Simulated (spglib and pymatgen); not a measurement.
**MnI2: a form to analyse**

Space group P-3m1 (No. 164); a = b = 4.1686 Å, c = 7.1462 Å, α = β = 90.00°, γ = 120.00°

```
atom  site  symmetry       x       y       z
----  ----  --------  ------  ------  ------
Mn      1a      -3m.  0.0000  0.0000  0.0000
I       2d       3m.  0.3333  0.6667  0.2309
```

Task: Which reflections appear in the electron diffraction pattern down [001]?

Result: one of each Friedel pair, out to 0.73 1/Å (kinematic intensities, thin crystal, no double diffraction; above 0.5 % of the strongest):

```
hkl     g (1/Å)  d (Å)  I (%)
------  -------  -----  -----
100       0.277  3.610    5.8
1 -1 0    0.277  3.610    5.8
010       0.277  3.610    5.8
2 -1 0    0.480  2.084    100
110       0.480  2.084    100
1 -2 0    0.480  2.084    100
200       0.554  1.805    2.2
2 -2 0    0.554  1.805    2.2
020       0.554  1.805    2.2
3 -1 0    0.733  1.364    1.1
3 -2 0    0.733  1.364    1.1
210       0.733  1.364    1.1
2 -3 0    0.733  1.364    1.1
120       0.733  1.364    1.1
1 -3 0    0.733  1.364    1.1
```

Coordinates from mp-28013 of the Materials Project (computed, not measured). By spglib and pymatgen, symprec 0.01 Å.
